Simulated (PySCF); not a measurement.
C2H3AuN, SMILES C[N+]#[C-]->[Au+], charge +1, multiplicity 1.

Geometry: PBE-D3(BJ)/def2-SVP. The spin state was assumed, not searched. The isomer is the one that the SMILES or the coordinates give; other isomers of the formula were not compared. The def2 effective core potentials stand for the cores of Au; spin–orbit coupling is left out.

All values below come from TDDFT-PBE0/def2-SVPD run with PySCF.

Vertical excitations; the highest root listed may be one member of a degenerate set. Isolated molecule, no solvent. State labels are in the subgroup Cs.

```
state  symmetry  energy (eV)  λ (nm)      f                              main pairs
-----  --------  -----------  ------  -----  --------------------------------------
S1           A'         4.20     295  0.034                         HOMO→LUMO 100 %
S2           A'         4.66     266  0.000            HOMO−3→LUMO (degenerate set)
S3           A"         4.66     266  0.000            HOMO−4→LUMO (degenerate set)
S4           A'         5.09     243  0.005            HOMO−1→LUMO (degenerate set)
S5           A"         5.09     243  0.005            HOMO−2→LUMO (degenerate set)
S6           A'         6.45     192  0.051            HOMO→LUMO+1 (degenerate set)
S7           A"         6.45     192  0.051            HOMO→LUMO+2 (degenerate set)
S8           A"         6.71     185  0.000  HOMO−1→LUMO+2 48 %, HOMO−2→LUMO+1 48 %
S9           A'         6.85     181  0.009            HOMO−5→LUMO (degenerate set)
S10          A"         6.85     181  0.009            HOMO−6→LUMO (degenerate set)
T1           A'         3.35     370      0                          HOMO→LUMO 99 %
T2           A'         4.30     288      0            HOMO−3→LUMO (degenerate set)
T3           A"         4.30     288      0            HOMO−4→LUMO (degenerate set)
T4           A'         4.47     278      0      HOMO−1→LUMO 80 %, HOMO−5→LUMO 19 %
```
Triplets are in the Tamm–Dancoff approximation, which puts them higher than full response would, so one can lie above its singlet here.
